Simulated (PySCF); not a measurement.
Gas-phase reaction: 3 Zn + C3H6 (propylene) + 3 H ⇌ 3 ZnCH3

Energies from PySCF, thermal terms from the rigid-rotor harmonic-oscillator model, ideal gas at 1 bar. † marks an energy on the PBE0/def2-TZVP geometry and frequencies; other levels use their own. MP2 and CCSD(T) freeze the core. 6-31G* has spherical d functions here. Open shells (unrestricted): H (multiplicity 2), ZnCH3 (multiplicity 2); the rest are closed-shell singlets. B3LYP is the form with VWN-RPA correlation. Zn: all electrons, no relativistic terms. ZnCH3: computed as isolated molecules; such fragments, hydroxides, amides, oligomers or adducts are transient or little studied in the gas. MP2 isn't extrapolated to the basis-set limit; its ΔH°(298 K) is -415.1 kJ in def2-SVP and -441.6 kJ in def2-TZVPP. CCSD(T) isn't extrapolated to the basis-set limit; its ΔH°(298 K) is -385.8 kJ in def2-SVP and -437.5 kJ in def2-TZVPP. The harmonic model lacks anharmonicity and excited electronic states, which grow with temperature; levels with a mode under 35 cm⁻¹ are left out. Internal rotation in C3H6 (propylene) is treated as a harmonic vibration of one conformer, which makes the entropy rough.

```json
[
 {"level": "B3LYP/def2-TZVP†", "ΔE electronic, kJ": "-457", "ΔH°(298 K), kJ": "-414", "ΔS°(298 K), J/K": "-328", "ΔG°(1800 K), kJ": "231"},
 {"level": "BLYP/def2-TZVP†", "ΔE electronic, kJ": "-431", "ΔH°(298 K), kJ": "-387", "ΔS°(298 K), J/K": "-328", "ΔG°(1800 K), kJ": "257"},
 {"level": "CCSD(T)/def2-SVP†", "ΔE electronic, kJ": "-429", "ΔH°(298 K), kJ": "-386", "ΔS°(298 K), J/K": "-328", "ΔG°(1800 K), kJ": "259"},
 {"level": "CCSD(T)/def2-TZVPP†", "ΔE electronic, kJ": "-481", "ΔH°(298 K), kJ": "-438", "ΔS°(298 K), J/K": "-328", "ΔG°(1800 K), kJ": "207"},
 {"level": "HF/6-31G*", "ΔE electronic, kJ": "-452", "ΔH°(298 K), kJ": "-406", "ΔS°(298 K), J/K": "-331", "ΔG°(1800 K), kJ": "246"},
 {"level": "HF/def2-TZVP†", "ΔE electronic, kJ": "-370", "ΔH°(298 K), kJ": "-326", "ΔS°(298 K), J/K": "-328", "ΔG°(1800 K), kJ": "318"},
 {"level": "MP2/def2-SVP†", "ΔE electronic, kJ": "-459", "ΔH°(298 K), kJ": "-415", "ΔS°(298 K), J/K": "-328", "ΔG°(1800 K), kJ": "229"},
 {"level": "MP2/def2-TZVPP†", "ΔE electronic, kJ": "-485", "ΔH°(298 K), kJ": "-442", "ΔS°(298 K), J/K": "-328", "ΔG°(1800 K), kJ": "203"},
 {"level": "PBE0/def2-SVP†", "ΔE electronic, kJ": "-503", "ΔH°(298 K), kJ": "-460", "ΔS°(298 K), J/K": "-328", "ΔG°(1800 K), kJ": "185"},
 {"level": "PBE0/def2-TZVP", "ΔE electronic, kJ": "-492", "ΔH°(298 K), kJ": "-448", "ΔS°(298 K), J/K": "-328", "ΔG°(1800 K), kJ": "196"},
 {"level": "LDA/def2-TZVP†", "ΔE electronic, kJ": "-568", "ΔH°(298 K), kJ": "-524", "ΔS°(298 K), J/K": "-328", "ΔG°(1800 K), kJ": "120"}
]
```
ΔH° is lowest at LDA/def2-TZVP† and highest at HF/def2-TZVP†. No reference value is set beside these.
